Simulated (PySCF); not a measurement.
Method: PBE-D3(BJ)/def2-TZVP // PBE-D3(BJ)/def2-SVP run with PySCF 2.14.0. Isolated molecules, 0 K electronic values unless said otherwise. One relaxed conformer stands for a flexible species; it need not be the lowest. 

Reference species: [B(F)3(O(CH3)2)] (neutral, multiplicity 1).

The HOMO is -7.83 eV. The HOMO–LUMO gap is 7.66 eV.

Changed species: [B(F)3(NH3)] (adduct with NH3; the reference has adduct with O(CH3)2).

**Question.** Give the shifts of the HOMO and HOMO–LUMO gap.

**Answer.** the HOMO decreases by 0.28 eV, to -8.11 eV; the HOMO–LUMO gap drops by 0.63 eV, to 7.03 eV.
